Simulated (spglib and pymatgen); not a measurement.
Space group P4/nmm, origin choice 1 (No. 129); a = 4.0272 Å, b = 4.0272 Å, c = 14.2419 Å, α = 90.00°, β = 90.00°, γ = 90.00°

```
atom  site  symmetry       x       y       z
----  ----  --------  ------  ------  ------
Ag      2c       4mm  0.5000  0.0000  0.4078
Pb      2c       4mm  0.0000  0.5000  0.0847
Br      2c       4mm  0.0000  0.5000  0.3858
O       2a      -4m2  0.0000  0.0000  0.0000
```

In the conventional cell, repeated periodically, the Pb atom at (0.0000, 0.5000, 0.0847) of the first cell is replaced by Sc; no atom relaxes.

Question: Which space group has the crystal after this change?

Answer: Tetragonal, point group 4mm (order 8, from 16), Pearson symbol tP8. Geometry alone; nothing is said of energy. Sites in one of the equivalent settings:

Space group P4mm (No. 99); a = b = 4.027 Å, c = 14.242 Å, α = β = γ = 90.00°

```csv
atom,site,symmetry,x,y,z
Ag,1b,4mm,0.5000,0.5000,0.4078
Ag,1a,4mm,0.0000,0.0000,0.5922
Sc,1a,4mm,0.0000,0.0000,0.0847
Pb,1b,4mm,0.5000,0.5000,0.9153
Br,1a,4mm,0.0000,0.0000,0.3858
Br,1b,4mm,0.5000,0.5000,0.6142
O,2c,2mm.,0.0000,0.5000,0.0000
```

Structure: Materials Project mp-559470, relaxed with DFT. Analysis: spglib and pymatgen, 0.01 Å.
